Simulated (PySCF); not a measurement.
Gas-phase reaction: 2 SiH₄ + 4 F ⇌ 2 SiHF₂ + 3 H₂

Computed with PySCF (xtb for GFN2) and rigid-rotor harmonic-oscillator thermochemistry at 1 bar. † marks an energy on the PBE0/def2-TZVP geometry and frequencies; other levels use their own. 6-31G* has spherical d functions here. Open shells (unrestricted): F (multiplicity 2, electronic degeneracy 6), SiHF₂ (multiplicity 2); the rest are closed-shell singlets. GFN2 has no spin-polarisation term. Spin-orbit splitting is ignored; it lowers the true energy and changes the entropy of F. SiHF₂: computed as isolated molecules; such fragments, hydroxides, amides, oligomers or adducts are transient or little studied in the gas. The harmonic model lacks anharmonicity and excited electronic states, which grow with temperature; levels with a mode under 35 cm⁻¹ are left out.

ΔH° and ΔS° at 298 K: GFN2-xTB -1240 kJ, -108 J/K; HF/6-31G* -989 kJ, -118 J/K; M06-2X/def2-TZVP† -1571 kJ, -116 J/K.

### Question
With the heat capacities included, give log10 K (1 bar) at 1000, 1400, 1800, 2000, 2500 K from GFN2-xTB, HF/6-31G*, M06-2X/def2-TZVP†.

### Answer
```
T (K)  GFN2-xTB  HF/6-31G*  M06-2X/def2-TZVP†
-----  --------  ---------  -----------------
1000       59.4       45.8               76.3
1400       40.9       31.1               52.9
1800       30.6       22.9               39.8
2000       26.9       20.0               35.2
2500       20.3       14.7               26.8
```
